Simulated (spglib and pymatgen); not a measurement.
```yaml
crystal:
  lattice:
    - [-2.43508, 2.50575, 3.52731]
    - [2.43508, -2.50575, 3.52731]
    - [2.43508, 2.50575, -3.52731]
  atoms:
    - { symbol: Mg, position: [0.36716, 0.11716, 0.25000] }
    - { symbol: Mg, position: [0.63284, 0.88284, 0.75000] }
    - { symbol: Zn, position: [0.50000, 0.50000, 0.00000] }
    - { symbol: Zn, position: [0.00000, 0.50000, 0.50000] }
    - { symbol: Co, position: [0.00000, 0.50000, 0.00000] }
    - { symbol: Co, position: [0.00000, 0.00000, 0.50000] }
```

### Question
Compute the reciprocal basis b1, b2, b3 (a_i·b_j = 2π δ_ij).

### Answer
rows in 1/Å:
```
0.0000  1.2538  0.8906
1.2901  0.0000  0.8906
1.2901  1.2538  0.0000
```

Zone volume 2.881 Å⁻³.

### Question
How many irreducible k-points remain of a Γ-centred 12×12×12 mesh, with time reversal?

### Answer
280 of 1728.

Structure: Materials Project mp-1221921, relaxed with DFT. Analysis: spglib and pymatgen, 0.01 Å.
